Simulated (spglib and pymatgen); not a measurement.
**Mg(CoGe)6: a form to analyse**

This cell was written in a non-standard basis with a shifted origin.

```yaml
crystal:
  lattice:
    - [-2.25367, -8.27402, 3.08827]
    - [2.86502, -3.24882, -2.53509]
    - [7.25431, 8.55486, -2.76494]
  atoms:
    - { symbol: Co, position: [0.58031, 0.37648, 0.50251] }
    - { symbol: Co, position: [0.58015, 0.37656, 0.00243] }
    - { symbol: Co, position: [0.08031, 0.87648, 0.00251] }
    - { symbol: Co, position: [0.58031, 0.87648, 0.50251] }
    - { symbol: Co, position: [0.58015, 0.87656, 0.00243] }
    - { symbol: Co, position: [0.08015, 0.37656, 0.50243] }
    - { symbol: Ge, position: [0.91356, 0.95986, 0.08581] }
    - { symbol: Ge, position: [0.24690, 0.79319, 0.91914] }
    - { symbol: Ge, position: [0.24690, 0.29319, 0.41914] }
    - { symbol: Ge, position: [0.90573, 0.96377, 0.41522] }
    - { symbol: Ge, position: [0.91356, 0.45986, 0.58581] }
    - { symbol: Ge, position: [0.25473, 0.28927, 0.08972] }
    - { symbol: Mg, position: [0.58023, 0.62652, 0.75247] }
```

Problem. Reduce this cell to its standard setting and name the space group.

Solution. Hexagonal, point group 6/mmm, Pearson symbol hP13; the primitive cell holds 13 atoms. Sites, in one of the equivalent choices of origin:

Space group P6/mmm (No. 191); a = b = 5.0189 Å, c = 7.6083 Å, α = β = 90.00°, γ = 120.00°

```csv
atom,site,symmetry,x,y,z
Mg,1a,6/mmm,0.0000,0.0000,0.0000
Co,6i,2mm,0.5000,0.5000,0.2500
Ge,2d,-6m2,0.3333,0.6667,0.5000
Ge,2c,-6m2,0.3333,0.6667,0.0000
Ge,2e,6mm,0.0000,0.0000,0.3372
```

Structure: Materials Project mp-12398, relaxed with DFT. By spglib and pymatgen, symprec 0.01 Å.
